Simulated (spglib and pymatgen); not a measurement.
Space group Pnma (No. 62); a = 7.344 Å, b = 4.599 Å, c = 5.704 Å, α = β = γ = 90.00°

```json
[
 {"atom": "Nd", "site": "4c", "symmetry": ".m.", "x": "0.1830", "y": "0.2500", "z": "0.1383"},
 {"atom": "Pt", "site": "4c", "symmetry": ".m.", "x": "0.0441", "y": "0.2500", "z": "0.6527"}
]
```

Task: Do the factor-group analysis of the Γ-point phonons.

Result: Point group mmm, 8 atoms in the primitive cell, 24 modes. Γ = 4Ag + 2B1g + 4B2g + 2B3g + 2Au + 4B1u + 2B2u + 4B3u. Acoustic: B1u + B2u + B3u. IR active: 3B1u + B2u + 3B3u. Raman active: 4Ag + 2B1g + 4B2g + 2B3g. Silent: 2Au. (Labels as in phonopy's character tables, standard setting.)

The structure is the DFT-relaxed one (GGA, GGA+U or r2SCAN) of Materials Project entry mp-1080485. Analysis: spglib and pymatgen, 0.01 Å.
